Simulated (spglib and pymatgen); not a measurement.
## K3ScBr6 structure problem

Consider the following.

```cif
data_Br6K3Sc
_chemical_formula_sum 'K3 Sc1 Br6'
_space_group_name_H-M_alt 'P 1'
_space_group_IT_number 1
_cell_length_a 8.05879
_cell_length_b 8.05879
_cell_length_c 8.05879
_cell_angle_alpha 60.000
_cell_angle_beta 60.000
_cell_angle_gamma 60.000
loop_
_space_group_symop_operation_xyz
  'x, y, z'
loop_
_atom_site_label
_atom_site_type_symbol
_atom_site_fract_x
_atom_site_fract_y
_atom_site_fract_z
_atom_site_occupancy
K1 K 0.75000 0.75000 0.75000 1
K2 K 0.25000 0.25000 0.25000 1
K3 K 0.50000 0.50000 0.50000 1
Sc1 Sc 0.00000 0.00000 0.00000 1
Br1 Br 0.76852 0.23148 0.23148 1
Br2 Br 0.23148 0.76852 0.76852 1
Br3 Br 0.23148 0.76852 0.23148 1
Br4 Br 0.76852 0.23148 0.76852 1
Br5 Br 0.23148 0.23148 0.76852 1
Br6 Br 0.76852 0.76852 0.23148 1
```

**Question.** What is the symmetry of this crystal? Give space group, standard cell and sites.

**Answer.** Cubic, point group m-3m, Pearson symbol cF40; the primitive cell holds 10 atoms. Sites, in one of the equivalent choices of origin:

Space group Fm-3m (No. 225); a = 11.397 Å, b = 11.397 Å, c = 11.397 Å, α = 90.00°, β = 90.00°, γ = 90.00°

```json
[
 {"atom": "K", "site": "8c", "symmetry": "-43m", "x": "0.2500", "y": "0.2500", "z": "0.2500"},
 {"atom": "K", "site": "4b", "symmetry": "m-3m", "x": "0.5000", "y": "0.5000", "z": "0.5000"},
 {"atom": "Sc", "site": "4a", "symmetry": "m-3m", "x": "0.0000", "y": "0.0000", "z": "0.0000"},
 {"atom": "Br", "site": "24e", "symmetry": "4m.m", "x": "0.0000", "y": "0.0000", "z": "0.2315"}
]
```

The structure is the DFT-relaxed one (GGA, GGA+U or r2SCAN) of Materials Project entry mp-1110923. (spglib and pymatgen; tolerance 0.01 Å.)
